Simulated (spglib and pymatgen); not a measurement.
**ScCoSn structure problem**

```yaml
crystal:
  lattice:
    - [6.87117, 0.00000, 0.00000]
    - [0.00000, 4.43031, 0.00000]
    - [0.00000, 0.00000, 7.37288]
  atoms:
    - { symbol: Sc, position: [0.98415, 0.25000, 0.77312] }
    - { symbol: Sc, position: [0.01585, 0.75000, 0.22688] }
    - { symbol: Sc, position: [0.51585, 0.75000, 0.27312] }
    - { symbol: Sc, position: [0.48415, 0.25000, 0.72688] }
    - { symbol: Co, position: [0.15541, 0.25000, 0.43439] }
    - { symbol: Co, position: [0.84459, 0.75000, 0.56561] }
    - { symbol: Co, position: [0.34459, 0.75000, 0.93439] }
    - { symbol: Co, position: [0.65541, 0.25000, 0.06561] }
    - { symbol: Sn, position: [0.77287, 0.25000, 0.40182] }
    - { symbol: Sn, position: [0.22713, 0.75000, 0.59818] }
    - { symbol: Sn, position: [0.72713, 0.75000, 0.90182] }
    - { symbol: Sn, position: [0.27287, 0.25000, 0.09818] }
```

### Question
Convert this structure to an XYZ file.

### Answer

```xyz
12
Lattice="6.8712 0.0000 0.0000 0.0000 4.4303 0.0000 0.0000 0.0000 7.3729" Properties=species:S:1:pos:R:3 pbc="T T T"
Sc     6.7623     1.1076     5.7001
Sc     0.1089     3.3227     1.6728
Sc     3.5445     3.3227     2.0137
Sc     3.3267     1.1076     5.3592
Co     1.0678     1.1076     3.2027
Co     5.8033     3.3227     4.1702
Co     2.3677     3.3227     6.8891
Co     4.5034     1.1076     0.4837
Sn     5.3105     1.1076     2.9626
Sn     1.5606     3.3227     4.4103
Sn     4.9962     3.3227     6.6490
Sn     1.8749     1.1076     0.7239
```

Coordinates from mp-1102101 of the Materials Project (computed, not measured). Worked out with spglib and pymatgen to 0.01 Å.
